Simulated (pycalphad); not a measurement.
An equivalent pycalphad script:

```python
from pycalphad import Database, equilibrium, calculate, variables as v
import numpy as np
db = Database('COST507.tdb')
comps = ['MG', 'CU', 'ZN', 'VA']
phases = ['BCC_B2', 'CUMG2', 'CUZN_GAMMA', 'FCC_A1', 'HCP_A3', 'HCP_ZN', 'LAVES_C14', 'LAVES_C15', 'LAVES_C36', 'LIQUID', 'MG2ZN11', 'MG2ZN3', 'MG7ZN3', 'MGZN', 'MGZN2']
eq = equilibrium(db, comps, phases, {v.X('CU'): 0.0047, v.X('ZN'): 0.0054, v.T: np.arange(1050, 349, -25), v.P: 101325, v.N: 1}, output=['HM', 'SM'])
```

Computed with pycalphad from the COST 507 light-alloy database (1999), at 1 atm. The database dates from 1999; later assessments differ in places, in temperatures and in the compounds included. Amounts are mole fractions of atoms. Diffusion is slow at the low end, where real alloys seldom reach equilibrium.

Results at three of the temperatures:

```
T = 875.00 K, P = 101325 Pa, N = 1 mol of atoms
G = -38817 J/mol, H = 17214 J/mol, S = 64.04 J/(mol K)  (SER reference)
chemical potentials (J/mol): Mg -38348, Cu -82844, Zn -86414
phase             fraction      x(Mg)      x(Cu)      x(Zn)
HCP_A3              0.8574     0.9979   0.000132     0.0019
LIQUID              0.1426     0.9417     0.0322     0.0262
```

```
T = 775.00 K, P = 101325 Pa, N = 1 mol of atoms
G = -32666 J/mol, H = 13307 J/mol, S = 59.32 J/(mol K)  (SER reference)
chemical potentials (J/mol): Mg -32307, Cu -63528, Zn -71531
phase             fraction      x(Mg)      x(Cu)      x(Zn)
HCP_A3              0.9605     0.9962   0.000322     0.0035
LIQUID              0.0395     0.8362     0.1112     0.0525
```

```
T = 500.00 K, P = 101325 Pa, N = 1 mol of atoms
G = -18088 J/mol, H = 5046 J/mol, S = 46.27 J/(mol K)  (SER reference)
chemical potentials (J/mol): Mg -17795, Cu -45671, Zn -47762
phase             fraction      x(Mg)      x(Cu)      x(Zn)
HCP_A3              0.9855     0.9985   7.08e-06     0.0015
LAVES_C15           0.0114     0.3339     0.3203     0.3458
CUMG2               0.0031     0.6667     0.3333       none
```

Changes of the phase set, refined by bisection:

```
T (K)            phases above             phases below
-------  --------------------  -----------------------
914.9                  liquid             hcp + liquid
725.9            hcp + liquid     CUMG2 + hcp + liquid
712 ± 2  CUMG2 + hcp + liquid  CUMG2 + hcp + LAVES_C15
```

Database names, with the compositions (at.%) that they take in these runs: CUMG2: Mg 67 Cu 33; LAVES_C15: Zn 32-36 Mg 33 Cu 30-34. HCP_A3 is hcp. An entry "none" or "no" means that the model of the phase leaves that element out.
